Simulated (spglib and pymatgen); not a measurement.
Film: Ca(CoSi)2, I4/mmm (No. 139), a = b = 3.8701 Å, c = 9.8765 Å, α = β = γ = 90.00°.

Substrate: CaF2, Fm-3m (No. 225), a = b = c = 5.5160 Å, α = β = γ = 90.00°; face (110).

Question: How well do low-index faces of Ca(CoSi)2 match CaF2 (110)? Give a small common cell within about 3 % in length and 1 % in angle.

Answer: This is not unique; one that fits is lattice matching after Zur and McGill, cells up to 250 Å², about 3 % in length and 1 % in angle, strain as put on the film; geometry alone, chemistry at the interface ignored.

| film face | film meshes | substrate meshes | area (Å²) | side 1 (Å) | side 2 (Å) | angle (°) | strain 1 (%) | strain 2 (%) |
|---|---|---|---|---|---|---|---|---|
| (001) | 7 | 5 | 107.6 | 3.90 | 27.58 | 90.0 | +0.8 | +1.8 |
| (100) | 4 | 7 | 150.6 | 3.90 | 38.61 | 90.0 | +0.8 | -2.3 |
| (110) | 4 | 5 | 107.6 | 5.52 | 19.50 | 90.0 | +0.8 | -1.3 |
| (101) | none | – | – | – | – | – | – | – |

CaF2: Coordinates from mp-2741 of the Materials Project (computed, not measured).

The structure is the DFT-relaxed one (GGA, GGA+U or r2SCAN) of Materials Project entry mp-1070152. Worked out with spglib and pymatgen to 0.01 Å.
